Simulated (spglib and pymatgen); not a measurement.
```
Zn6Sb5
1.0
    6.09003     3.51608     4.07903
   -6.09003     3.51608     4.07903
    0.00000    -7.03216     4.07903
Zn Sb
12 10
Direct
  0.93596   0.01620   0.34165
  0.06404   0.98380   0.65835
  0.34165   0.93596   0.01620
  0.65835   0.06404   0.98380
  0.01620   0.34165   0.93596
  0.98380   0.65835   0.06404
  0.15835   0.48380   0.56404
  0.84165   0.51620   0.43596
  0.48380   0.56404   0.15835
  0.51620   0.43596   0.84165
  0.56404   0.15835   0.48380
  0.43596   0.84165   0.51620
  0.60637   0.89363   0.25000
  0.39362   0.10637   0.75000
  0.25000   0.60637   0.89363
  0.75000   0.39363   0.10637
  0.89363   0.25000   0.60637
  0.10637   0.75000   0.39363
  0.36441   0.36441   0.36441
  0.63559   0.63559   0.63559
  0.13559   0.13559   0.13559
  0.86441   0.86441   0.86441
```

Task: Compute the reciprocal basis b1, b2, b3 (a_i·b_j = 2π δ_ij).

Result: rows in 1/Å:
```
 0.5159   0.2978   0.5135
-0.5159   0.2978   0.5135
 0.0000  -0.5957   0.5135
```

Zone volume 0.4733 Å⁻³.

Task: Reduce the Γ-centred 6×6×6 Monkhorst–Pack mesh by symmetry and time reversal: how many points are left?

Result: 32 of 216.

Task: Give a standard band path and its points in this reciprocal basis.

Result: This is not unique; one that fits is the path of Hinuma et al. (seekpath, lattice type hR2): Γ–L, L–T, T–P_0, P_2–Γ, Γ–F.

```csv
point,k1,k2,k3
Γ,0.0000,0.0000,0.0000
L,0.5000,0.0000,0.0000
T,0.5000,-0.5000,0.5000
P_0,0.3910,-0.6090,0.3910
P_2,0.3910,0.3910,0.3910
F,0.5000,-0.5000,0.0000
```

Coordinates from mp-1191566 of the Materials Project (computed, not measured). By spglib and pymatgen, symprec 0.01 Å.
